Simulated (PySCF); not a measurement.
Gas-phase reaction: Ge3H8 + GeH4 + 2 F2 = 4 GeH3F

Energies from PySCF, thermal terms from the rigid-rotor harmonic-oscillator model, ideal gas at 1 bar. † marks an energy on the PBE0/def2-TZVP geometry and frequencies; other levels use their own. MP2 and CCSD(T) freeze the core. 6-31G* has spherical d functions here. All species are closed-shell singlets. B3LYP is the form with VWN-RPA correlation. Ge: all electrons, no relativistic terms. MP2 isn't extrapolated to the basis-set limit. CCSD(T) isn't extrapolated to the basis-set limit.

```
level               ΔH°(298 K), kJ
------------------  --------------
B3LYP/def2-TZVP†               ___
CCSD(T)/def2-SVP†            -1180
HF/6-31G*                    -1287
MP2/def2-SVP†                  ___
PBE/def2-SVP                 -1102
PBE/def2-TZVP†                 ___
PBE0/def2-QZVP†              -1198
PBE0/def2-SVP†                 ___
r2SCAN/def2-TZVP†            -1193
LDA/def2-TZVP†               -1147
ωB97X-V/def2-TZVP†           -1212
```

What belongs in the gaps?


- B3LYP/def2-TZVP†, ΔH°(298 K), kJ: -1209
- MP2/def2-SVP†, ΔH°(298 K), kJ: -1248
- PBE/def2-TZVP†, ΔH°(298 K), kJ: -1129
- PBE0/def2-SVP†, ΔH°(298 K), kJ: -1156
